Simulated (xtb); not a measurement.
Here is a job for xtb.
```
$ xtb mol.xyz --gfn 2 --chrg 1 --opt vtight --json

# file mol.xyz
4

F      1.53148987     0.02540667     0.06857341
Si     0.05246749     0.02346273    -0.02892259
F     -0.76308158     1.31760609     0.01669565
F     -0.78771050    -1.31475035    -0.07141764
```

Give the HOMO-LUMO gap at the level GFN2-xTB run with xtb.

7.29 eV

What is the computed total energy at the end of the optimisation (GFN2-xTB)?

-15.5470 Eh
